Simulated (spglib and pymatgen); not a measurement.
Hf5Te4: tetragonal, a = 10.7042 Å, b = 10.7042 Å, c = 3.7885 Å, α = 90.00°, β = 90.00°, γ = 90.00°.

**Question.** Give the spacings of the planes (031) and (231) and the angle between them.

**Answer.** d(031) = 2.597 Å, d(231) = 2.337 Å, angle between normals 25.9°; both lie in the zone [0 1 -3].

**Question.** Compute d for (031) and (212) and their interplanar angle.

**Answer.** d(031) = 2.597 Å, d(212) = 1.761 Å, angle between normals 40.8°; both lie in the zone [5 2 -6].

**Question.** Compute d for (3 -1 0) and (0 1 -1) and their interplanar angle.

**Answer.** d(3 -1 0) = 3.385 Å, d(0 1 -1) = 3.571 Å, angle between normals 96.1°; both lie in the zone [133].

The structure is the DFT-relaxed one (GGA, GGA+U or r2SCAN) of Materials Project entry mp-12884. Worked out with spglib and pymatgen to 0.01 Å.
